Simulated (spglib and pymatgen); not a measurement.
# Dy6Mn(SiS7)2 structure problem

Space group P3 (No. 143); a = 9.9225 Å, b = 9.9225 Å, c = 5.6152 Å, α = 90.00°, β = 90.00°, γ = 120.00°

```tsv
atom	site	symmetry	x	y	z
Dy	3d	1	0.4558	0.0227	0.7505
Dy	3d	1	0.2107	0.3109	0.2500
Mn	1b	3..	0.3333	0.6667	0.5119
Si	1c	3..	0.6667	0.3333	0.1651
Si	1a	3..	0.0000	0.0000	0.6629
S	1c	3..	0.6667	0.3333	0.5406
S	1a	3..	0.0000	0.0000	0.0387
S	3d	1	0.0846	0.5045	0.2725
S	3d	1	0.2487	0.4180	0.7561
S	3d	1	0.4410	0.2553	0.0139
S	3d	1	0.2257	0.0787	0.5119
```

**Question.** Which reflections appear in the electron diffraction pattern down [210]?

**Answer.** one of each Friedel pair, out to 0.60 1/Å (kinematic intensities, thin crystal, no double diffraction; above 0.5 % of the strongest):

```csv
hkl,g (1/Å),d (Å),I (%)
001,0.178,5.615,2.9
1 -2 0,0.202,4.961,0.8
1 -2 1,0.269,3.718,9.8
1 -2 -1,0.269,3.718,26
002,0.356,2.808,73
2 -4 0,0.403,2.481,74
1 -2 2,0.409,2.443,31
1 -2 -2,0.409,2.443,28
2 -4 1,0.441,2.269,7.4
2 -4 -1,0.441,2.269,2.6
2 -4 2,0.538,1.859,12
2 -4 -2,0.538,1.859,13
1 -2 3,0.571,1.751,8.0
1 -2 -3,0.571,1.751,2.4
3 -6 0,0.605,1.654,3.5
```

Structure: Materials Project mp-1225409, relaxed with DFT. (spglib and pymatgen; tolerance 0.01 Å.)
